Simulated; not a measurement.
# A thicker film of SrHfO3 (001), HfO2 faces from four thinner ones

In a field along its normal an insulating film takes a dipole p. Written as a length, p/(ε₀AE), it should grow by 1 − 1/ε for each ångström added.

Set-up. Plane waves with PAW datasets (the program's set soft_2), PBEsol; perovskite films relaxed at a bulk in-plane lattice constant near the measured one, then held in weak fields of both signs with a dipole correction (A is the cell's area, E the outer field).

| run | distance between the outer atoms (Å) | p/(ε₀AE) (Å) |
| --- | --- | --- |
| 2 units | 8.026 | 8.634 |
| 3 units | 12.148 | 11.837 |
| 4 units | 16.266 | 15.034 |
| 5 units | 20.383 | 18.230 |
| 6 units | 24.499 | ? |

Q: Estimate the withheld value from the rows shown.

A least-squares line through the 4 rows shown has slope 0.7765 and intercept 2.4030; no row lies more than 0.001 Å off it. That slope means ε = 1/(1 − 0.7765) = 4.47. At 24.499 it gives 0.7765 × 24.499 + 2.4030 = 21.426 Å, beyond the rows fitted. Rounding and scatter of the rows alone allow about ±0.002 Å there.

The run itself gives 21.425 Å: a miss of −0.001 Å, or 0.0 % of the value. The length is met to within 1 %, though ε is more sensitive than the length: the two thickest films give ε = 4.47.

Caveats: This is the electronic response alone. A unit is one step of the cut along the normal (a plane, a pair of planes or a cell), and the layers relax along it, away from their bulk spacing where the functional's lattice constant differs from the one held.

Wall times in the study that this comes from, which may hold more runs than are used here (PBEsol, k-mesh 6×6×1, cutoff 420 eV), all on 4 threads of Arm Neoverse V1, shared host:

| run | formula | atoms | runs | wall time |
| --- | --- | --- | --- | --- |
| relaxation of atoms | Sr2Hf3O8 | 13 | 3 | 68 to 76 s each |
| SCF | Sr2Hf3O8 | 13 | 3 | 20 to 26 s each |
| relaxation of atoms | Sr3Hf4O11 | 18 | 1 | 2 min |
| SCF | Sr3Hf4O11 | 18 | 3 | 32 to 38 s each |
| relaxation of atoms | Sr4Hf5O14 | 23 | 3 | 3.3 to 3.8 min each |
| SCF | Sr4Hf5O14 | 23 | 3 | 53 to 63 s each |
| relaxation of atoms | Sr5Hf6O17 | 28 | 3 | 4.7 to 5.2 min each |
| SCF | Sr5Hf6O17 | 28 | 3 | 74 to 86 s each |
| relaxation of atoms | Sr6Hf7O20 | 33 | 1 | 6.4 min |
| SCF and DOS | Sr6Hf7O20 | 33 | 1 | 1.8 min |
| SCF | Sr6Hf7O20 | 33 | 2 | 2 min each |
